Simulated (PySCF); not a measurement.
Gas-phase reaction: 2 Ag + C₃H₅ (allyl) ⇌ 2 AgH + 3 CH

Computed with PySCF (xtb for GFN2) and rigid-rotor harmonic-oscillator thermochemistry at 1 bar. S°(298 K) at PBE0/def2-TZVP differs from the NASA 1993 table for C₃H₅ (allyl) (-17 J/mol/K); whether the harmonic model or the table's entry is off was not settled. † marks an energy on the PBE0/def2-TZVP geometry and frequencies; other levels use their own. Open shells (unrestricted): Ag (multiplicity 2), C₃H₅ (allyl) (multiplicity 2), CH (multiplicity 2, electronic degeneracy 4); the rest are closed-shell singlets. GFN2 has no spin-polarisation term. Spin-orbit splitting is ignored; it lowers the true energy and changes the entropy of CH. B3LYP is the form with VWN-RPA correlation. Ag: scalar-relativistic def2 core potential, no spin-orbit coupling. The harmonic model lacks anharmonicity and excited electronic states, which grow with temperature; levels with a mode under 35 cm⁻¹ are left out. Warning, spin contamination: CH (B3LYP/def2-TZVP†, BLYP/def2-TZVP†, M06-2X/def2-TZVP†, PBE/def2-SVP).

ΔH° and ΔS° at 298 K: B3LYP/def2-TZVP† 1601 kJ, 354 J/K; BLYP/def2-TZVP† 1566 kJ, 354 J/K; GFN2-xTB 1360 kJ, 351 J/K; M06-2X/def2-TZVP† 1671 kJ, 354 J/K; PBE/def2-SVP 1705 kJ, 354 J/K.

Task: With the heat capacities included, give log10 K (1 bar) at 600, 800, 1000, 1400, 2000 K from B3LYP/def2-TZVP†, BLYP/def2-TZVP†, GFN2-xTB, M06-2X/def2-TZVP†, PBE/def2-SVP.

Result: 
```tsv
T (K)	B3LYP/def2-TZVP†	BLYP/def2-TZVP†	GFN2-xTB	M06-2X/def2-TZVP†	PBE/def2-SVP
600	-120.6	-117.6	-99.8	-126.7	-129.6
800	-85.6	-83.3	-70.0	-90.2	-92.4
1000	-64.6	-62.8	-52.1	-68.3	-70.1
1400	-40.7	-39.4	-31.8	-43.3	-44.6
2000	-22.8	-21.9	-16.6	-24.6	-25.6
```
